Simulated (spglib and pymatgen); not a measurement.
Film: Ba2LuNbO6, Fm-3m (No. 225), a = b = c = 8.4023 Å, α = β = γ = 90.00°.

Substrate: GaAs, F-43m (No. 216), a = b = c = 5.7502 Å, α = β = γ = 90.00°; face (001).

Task: Find a small coincidence cell for low-index faces of Ba2LuNbO6 on GaAs (001), and its misfit.

Result: One answer among several that fit: lattice matching after Zur and McGill, cells up to 250 Å², about 3 % in length and 1 % in angle, strain as put on the film; geometry alone, chemistry at the interface ignored.

| film face | film meshes | substrate meshes | area (Å²) | side 1 (Å) | side 2 (Å) | angle (°) | strain 1 (%) | strain 2 (%) |
|---|---|---|---|---|---|---|---|---|
| (001) | 4 | 9 | 148.8 | 12.20 | 12.20 | 90.0 | +2.7 | +2.7 |
| (110) | none | – | – | – | – | – | – | – |
| (111) | 8 | 15 | 248.0 | 12.20 | 20.33 | 90.0 | +2.7 | -1.2 |
| (211) | none | – | – | – | – | – | – | – |

GaAs: The structure is the DFT-relaxed one (GGA, GGA+U or r2SCAN) of Materials Project entry mp-2534.

Coordinates from mp-12644 of the Materials Project (computed, not measured). (spglib and pymatgen; tolerance 0.01 Å.)
